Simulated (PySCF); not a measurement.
Gas-phase reaction: 2 B(OH)₃ + 2 B₂O₃ ⇌ 3 B₂O₂ + 3 H₂O₂

Energies from PySCF, thermal terms from the rigid-rotor harmonic-oscillator model, ideal gas at 1 bar. S°(298 K) at PBE0/def2-TZVP differs from the NASA 1993 table for H₂O₂ (-8 J/mol/K); whether the harmonic model or the table's entry is off was not settled. † marks an energy on the PBE0/def2-TZVP geometry and frequencies; other levels use their own. MP2 and CCSD(T) freeze the core. 6-31G* has spherical d functions here. All species are closed-shell singlets. B3LYP is the form with VWN-RPA correlation. No R ln 2 is added for the mirror-image form of H₂O₂. MP2 isn't extrapolated to the basis-set limit; its ΔH°(298 K) is 1950.8 kJ in def2-SVP and 1929.0 kJ in def2-TZVPP. CCSD(T) isn't extrapolated to the basis-set limit; its ΔH°(298 K) is 1887.1 kJ in def2-SVP and 1875.9 kJ in def2-TZVPP. The harmonic model lacks anharmonicity and excited electronic states, which grow with temperature; levels with a mode under 35 cm⁻¹ are left out. Internal rotation in B(OH)₃, H₂O₂ is treated as a harmonic vibration of one conformer, which makes the entropy rough. Soft modes under 120 cm⁻¹ make the harmonic entropy rough for B₂O₃. Warning, large T1 diagnostic: B₂O₂ (CCSD(T)/def2-TZVPP†).

```tsv
level	ΔE electronic, kJ	ΔH°(298 K), kJ	ΔS°(298 K), J/K	ΔG°(1000 K), kJ
B3LYP/6-31G*	1869	1846	311	1533
CCSD(T)/def2-TZVPP†	1897	1876	312	1562
HF/6-31G*	2065	2047	311	1733
HF/def2-TZVP†	2100	2078	312	1764
M06-2X/def2-TZVP†	2039	2017	312	1703
MP2/def2-TZVPP†	1950	1929	312	1615
PBE/def2-TZVP†	1814	1793	312	1479
PBE0/def2-SVP†	1985	1964	312	1650
r2SCAN/def2-TZVP†	1936	1915	312	1600
```
ΔH° is lowest at PBE/def2-TZVP† and highest at HF/def2-TZVP†. No reference value is set beside these.
